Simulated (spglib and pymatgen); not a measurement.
Space group P6₃/mcm (No. 193); a = 8.208 Å, b = 8.208 Å, c = 5.437 Å, α = 90.00°, β = 90.00°, γ = 120.00°

| atom | site | symmetry | x | y | z |
|---|---|---|---|---|---|
| Ti | 6g | m2m | 0.2449 | 0.2449 | 0.2500 |
| Ti | 4d | 3.2 | 0.3333 | 0.6667 | 0.0000 |
| Co | 2b | -3.m | 0.0000 | 0.0000 | 0.0000 |
| Sn | 6g | m2m | 0.6036 | 0.6036 | 0.2500 |

Q: Generate every atomic position in the conventional cell.

A: 18 atoms, in fractional coordinates:

```csv
atom,x,y,z
Ti,0.0000,0.2449,0.7500
Ti,0.0000,0.7551,0.2500
Ti,0.2449,0.0000,0.7500
Ti,0.2449,0.2449,0.2500
Ti,0.7551,0.0000,0.2500
Ti,0.7551,0.7551,0.7500
Ti,0.3333,0.6667,0.0000
Ti,0.3333,0.6667,0.5000
Ti,0.6667,0.3333,0.0000
Ti,0.6667,0.3333,0.5000
Co,0.0000,0.0000,0.0000
Co,0.0000,0.0000,0.5000
Sn,0.0000,0.3964,0.2500
Sn,0.0000,0.6036,0.7500
Sn,0.3964,0.0000,0.2500
Sn,0.3964,0.3964,0.7500
Sn,0.6036,0.0000,0.7500
Sn,0.6036,0.6036,0.2500
```

Structure: Materials Project mp-1208283, relaxed with DFT. (spglib and pymatgen; tolerance 0.01 Å.)
